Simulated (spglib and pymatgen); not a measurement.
Simulated powder pattern, Co Kα, λ = 1.79026 Å (kinematic, ideal powder, no thermal factors, no anomalous dispersion; the 14 strongest lines at most, above 1 %, up to 2θ = 90°):

```csv
2θ (°),I/Imax (%)
33.32,18
36.52,24
39.06,34
42.29,100
42.66,99
44.56,52
57.06,11
63.10,22
66.01,28
69.38,14
69.97,12
71.06,19
86.85,17
87.87,12
```

Q: To which candidate does the pattern belong?
A) Ho5Rh3, P6₃/mcm (No. 193), a = b = 8.1794 Å, c = 6.2444 Å, α = β = 90.00°, γ = 120.00°
B) Si3Rh5, Pbam (No. 55), a = 5.3504 Å, b = 10.2343 Å, c = 3.8697 Å, α = β = γ = 90.00°
C) Si2Rh3, P-3m1 (No. 164), a = b = 3.9695 Å, c = 5.0621 Å, α = β = 90.00°, γ = 120.00°
D) GeRh, Pnma (No. 62), a = 5.6727 Å, b = 3.2939 Å, c = 6.4575 Å, α = β = γ = 90.00°

A: A, Ho5Rh3, P6₃/mcm (No. 193), a = b = 8.1794 Å, c = 6.2444 Å, α = β = 90.00°, γ = 120.00°

Other candidates: Si2Rh3, DFT-relaxed, Materials Project mp-1207013; Si3Rh5, DFT-relaxed, Materials Project mp-21012; GeRh, DFT-relaxed, Materials Project mp-22239.

Structure: Materials Project mp-30734, relaxed with DFT. (spglib and pymatgen; tolerance 0.01 Å.)
